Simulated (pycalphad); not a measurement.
Source of the numbers: pycalphad with the COST 507 light-alloy database (1999); pressure 1 atm. The database dates from 1999; later assessments differ in places, in temperatures and in the compounds included. Amounts are mole fractions of atoms. Kinetics are ignored, which matters at the lower temperatures.

**Question.** Give the equilibrium state of Mn-3.433Al (wt.%) at 750 K.

**Answer.** α-Mn, fraction 0.597, with 2.8 Al wt.%; β-Mn, fraction 0.403, with 4.4 Al wt.%.
